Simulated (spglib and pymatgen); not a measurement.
Space group P-31c (No. 163); a = b = 5.330 Å, c = 10.499 Å, α = β = 90.00°, γ = 120.00°

```tsv
atom	site	symmetry	x	y	z
Li	2d	3.2	0.6667	0.3333	0.2500
Sr	2b	-3..	0.0000	0.0000	0.0000
V	2c	3.2	0.3333	0.6667	0.2500
F	12i	1	0.0146	0.3698	0.3554
```

How many optical modes are there at Γ, of which symmetry, and which show in IR and Raman spectra?

Point group -3m, 18 atoms in the primitive cell, 54 modes. Γ = 3A1g + 5A2g + 8Eg + 4A1u + 6A2u + 10Eu. Acoustic: A2u + Eu. IR active: 5A2u + 9Eu. Raman active: 3A1g + 8Eg. Silent: 5A2g + 4A1u. (Labels as in phonopy's character tables, standard setting.)

Coordinates from mp-1208625 of the Materials Project (computed, not measured). (spglib and pymatgen; tolerance 0.01 Å.)
